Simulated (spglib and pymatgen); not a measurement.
**GdNi in Cmcm**

Space group Cmcm (No. 63); a = 3.7707 Å, b = 10.3224 Å, c = 4.1748 Å, α = β = γ = 90.00°

```
atom  site  symmetry       x       y       z
----  ----  --------  ------  ------  ------
Gd      4c       m2m  0.0000  0.1392  0.2500
Ni      4c       m2m  0.0000  0.4300  0.2500
```

### Question
What layers does a cut along (010) meet, and what is the surface unit cell?

### Answer
Surface mesh 3.771 Å × 4.175 Å, angle 90.0°, area 15.74 Å². The stacking repeats (up to a lateral shift) every 5.161 Å. Layers (atoms within 0.1 Å grouped), per mesh:

| layer | height (Å) | atoms | gap to next (Å) |
|---|---|---|---|
| 1 | 0.00 | Gd | 0.71 |
| 2 | 0.71 | Ni | 1.44 |
| 3 | 2.16 | Ni | 0.71 |
| 4 | 2.87 | Gd | 2.29 |

Structure: Materials Project mp-542632, relaxed with DFT. (spglib and pymatgen; tolerance 0.01 Å.)
